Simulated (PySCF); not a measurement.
Gas-phase reaction: SnCl4 + 4 F2 = SnF4 + 4 ClF

Method: PySCF energies plus ideal-gas RRHO corrections (1 bar). † marks an energy on the PBE0/def2-TZVP geometry and frequencies; other levels use their own. CCSD(T) freezes the core. All species are closed-shell singlets. Sn: scalar-relativistic def2 core potential, no spin-orbit coupling. CCSD(T) isn't extrapolated to the basis-set limit; its ΔH°(298 K) is -671.4 kJ in def2-SVP and -774.9 kJ in def2-TZVPP. The harmonic model lacks anharmonicity and excited electronic states, which grow with temperature; levels with a mode under 35 cm⁻¹ are left out. Soft modes under 120 cm⁻¹ make the harmonic entropy rough for SnCl4.

```json
[
 {"level": "CCSD(T)/def2-SVP†", "ΔE electronic, kJ": "-670", "ΔH°(298 K), kJ": "-671", "ΔS°(298 K), J/K": "19", "ΔG°(2500 K), kJ": "-718"},
 {"level": "CCSD(T)/def2-TZVPP†", "ΔE electronic, kJ": "-774", "ΔH°(298 K), kJ": "-775", "ΔS°(298 K), J/K": "19", "ΔG°(2500 K), kJ": "-821"},
 {"level": "M06-2X/def2-TZVP†", "ΔE electronic, kJ": "-854", "ΔH°(298 K), kJ": "-855", "ΔS°(298 K), J/K": "19", "ΔG°(2500 K), kJ": "-902"},
 {"level": "PBE/def2-SVP", "ΔE electronic, kJ": "-625", "ΔH°(298 K), kJ": "-626", "ΔS°(298 K), J/K": "21", "ΔG°(2500 K), kJ": "-679"},
 {"level": "PBE0/def2-QZVP†", "ΔE electronic, kJ": "-811", "ΔH°(298 K), kJ": "-812", "ΔS°(298 K), J/K": "19", "ΔG°(2500 K), kJ": "-858"},
 {"level": "PBE0/def2-SVP†", "ΔE electronic, kJ": "-640", "ΔH°(298 K), kJ": "-641", "ΔS°(298 K), J/K": "19", "ΔG°(2500 K), kJ": "-687"},
 {"level": "LDA/def2-TZVP†", "ΔE electronic, kJ": "-796", "ΔH°(298 K), kJ": "-797", "ΔS°(298 K), J/K": "19", "ΔG°(2500 K), kJ": "-844"},
 {"level": "ωB97M-V/def2-TZVP†", "ΔE electronic, kJ": "-801", "ΔH°(298 K), kJ": "-802", "ΔS°(298 K), J/K": "19", "ΔG°(2500 K), kJ": "-848"}
]
```
ΔH° is lowest at M06-2X/def2-TZVP† and highest at PBE/def2-SVP. No reference value is set beside these.
